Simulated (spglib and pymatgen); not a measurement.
Simulated powder pattern, Co Kα, λ = 1.79026 Å (kinematic, ideal powder, no thermal factors, no anomalous dispersion; the 14 strongest lines at most, above 1 %, up to 2θ = 90°):

| 2θ (°) | I/Imax (%) |
|---|---|
| 13.37 | 97 |
| 21.47 | 72 |
| 31.86 | 86 |
| 33.69 | 100 |
| 33.81 | 36 |
| 34.90 | 47 |
| 44.62 | 31 |
| 49.38 | 67 |
| 57.13 | 33 |
| 58.37 | 21 |
| 59.26 | 26 |
| 59.54 | 37 |
| 60.40 | 30 |
| 68.05 | 21 |

Problem. Which structure gives this pattern?
A. K2MnF6, P6₃mc (No. 186), a = b = 5.6615 Å, c = 9.2052 Å, α = β = 90.00°, γ = 120.00°
B. K2ZrF6, C2/c (No. 15), a = 6.5426 Å, b = 11.3894 Å, c = 6.9419 Å, α = γ = 90.00°, β = 90.53°
C. EuSnF7, P2₁ (No. 4), a = 6.1043 Å, b = 5.7222 Å, c = 8.2359 Å, α = γ = 90.00°, β = 102.69°
D. KEuF4, Pnma (No. 62), a = 6.1571 Å, b = 3.6711 Å, c = 15.3828 Å, α = β = γ = 90.00°

Solution. D, KEuF4, Pnma (No. 62), a = 6.1571 Å, b = 3.6711 Å, c = 15.3828 Å, α = β = γ = 90.00°

Other candidates: K2MnF6, DFT-relaxed, Materials Project mp-560127; EuSnF7, DFT-relaxed, Materials Project mp-22499; K2ZrF6, DFT-relaxed, Materials Project mp-5450.

Coordinates from mp-1211862 of the Materials Project (computed, not measured). Analysis: spglib and pymatgen, 0.01 Å.
